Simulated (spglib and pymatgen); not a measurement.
Space group R-3m, hexagonal axes (No. 166); a = b = 4.455 Å, c = 24.481 Å, α = β = 90.00°, γ = 120.00°

```json
[
 {"atom": "K", "site": "3b", "symmetry": "-3m", "x": "0.0000", "y": "0.0000", "z": "0.5000"},
 {"atom": "Er", "site": "3a", "symmetry": "-3m", "x": "0.0000", "y": "0.0000", "z": "0.0000"},
 {"atom": "Te", "site": "6c", "symmetry": "3m", "x": "0.0000", "y": "0.0000", "z": "0.2641"}
]
```

Problem. How many optical modes are there at Γ, of which symmetry, and which show in IR and Raman spectra?

Solution. Point group -3m, 4 atoms in the primitive cell, 12 modes. Γ = A1g + Eg + 3A2u + 3Eu. Acoustic: A2u + Eu. IR active: 2A2u + 2Eu. Raman active: A1g + Eg. Silent: none. (Labels as in phonopy's character tables, standard setting.)

The structure is the DFT-relaxed one (GGA, GGA+U or r2SCAN) of Materials Project entry mp-9263. (spglib and pymatgen; tolerance 0.01 Å.)
